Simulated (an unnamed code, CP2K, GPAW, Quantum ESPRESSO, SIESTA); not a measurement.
# One structure in several programs: Nb₃Au (P1, 4 atoms in the cell)

Self-consistent single point, at a second geometry (lattice scaled by 0.98). First geometry:

```yaml
crystal:
  lattice:
    - [1.73914, -2.20603, 0.00000]
    - [1.73914, 2.20603, 0.00000]
    - [0.00000, 0.00000, 9.35246]
  atoms:
    - { symbol: Nb, position: [0.47340, 0.54183, 0.74705] }
    - { symbol: Nb, position: [0.51012, 0.49404, 0.24618] }
    - { symbol: Nb, position: [0.99727, 0.02092, 0.51328] }
    - { symbol: Au, position: [0.01921, 0.94321, 0.99349] }
```

Shared settings, as the unnamed code writes them: kpoints.mp_grid.grid = 7 7 2; scf.occupations.method = gaussian; scf.occupations.width = 0.2 eV. Potentials and cutoffs stand in the table.

```tsv
code	model	ΔF from the first geometry (meV/atom)	pressure (GPa)	largest force (eV/Å)	cutoff
unnamed code	PBEsol, PAW files made with PBE	-1.1	5.73	1.746	default
Quantum ESPRESSO	PBEsol, GBRV 1.5 ultrasoft (PBESOL) pseudopotentials	-3.0	5.34	1.741	40 Ry
SIESTA	GGA PBEsol, numerical atomic orbitals DZP, PseudoDojo PBEsol standard norm-conserving potentials (rewritten from UPF to PSML)	-10.2	4.66	1.929	grid 350 Ry
GPAW	PBEsol, GPAW PAW datasets PBEsol (made by gpaw-setup)	-1.1	5.71	1.723	600 eV
CP2K	PBEsol, GPW, DZVP-MOLOPT-SR-GTH basis, GTH-PBE potentials (GTH_POTENTIALS)	15.9	8.68	1.779	grid 500 Ry
```

Size of the force on each atom (eV/Å): Sizes of forces hide their directions.

| code | Nb1 | Nb2 | Nb3 | Au4 |
|---|---|---|---|---|
| unnamed code | 1.123 | 0.403 | 1.746 | 0.594 |
| Quantum ESPRESSO | 1.122 | 0.400 | 1.741 | 0.592 |
| SIESTA | 1.252 | 0.451 | 1.929 | 0.629 |
| GPAW | 1.042 | 0.461 | 1.723 | 0.605 |
| CP2K | 0.958 | 0.600 | 1.779 | 0.633 |

On the unnamed code's run: spin-orbit coupling is off. Spin polarisation is off.

The spread over the programs that give each value: ΔF from the first geometry within 26.1 meV/atom; pressure within 4.02 GPa; largest force within 0.206 eV/Å.

SIESTA and CP2K use small atom-centred bases, whose incompleteness enters pressures, forces and empty levels differently from a plane-wave cutoff. The unnamed code's pressure is given at a fixed set of plane waves, as the other plane-wave codes print theirs. In the pressure, SIESTA (by 1.05) and CP2K (by 2.96) lie more than 1 GPa from the median of the plane-wave programs. In the force vectors, SIESTA (by 0.188), GPAW (by 0.093) and CP2K (by 0.208) lie more than 0.08 eV/Å from the median of the plane-wave programs.

The shared mesh is coarse (it stands for a supercell whose shortest vector is 18 Å), so the values are not converged in it.

The starting cell comes from a database of computed structures (which also holds hypothetical and non-ambient phases and stackings), without a prior relaxation at this level. Its atoms were displaced at random from the sites of space group no. 65. For this run, on top of that: lattice scaled by 0.98.

Keys are those of the unnamed code.
